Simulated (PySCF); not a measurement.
Gas-phase reaction: SiHBr3 + HBr → SiH2Br2 + Br2

Computed with PySCF and rigid-rotor harmonic-oscillator thermochemistry at 1 bar. 'Table' is the NASA 1993 thermochemical table (part measured, part estimated). † marks an energy on the PBE0/def2-TZVP geometry and frequencies; other levels use their own. 6-31G* has spherical d functions here. All species are closed-shell singlets. B3LYP is the form with VWN-RPA correlation. Br: all electrons, no relativistic terms. The table's entry may be an old estimate for SiHBr3, SiH2Br2 (not checked at source).

HF/6-31G* gives ΔH°(298 K) = 170.0 kJ.

Task: What does B3LYP/def2-TZVP† give, and where does the table lie?

Result: B3LYP/def2-TZVP†: 162.5 kJ. Table: 179.9 kJ.
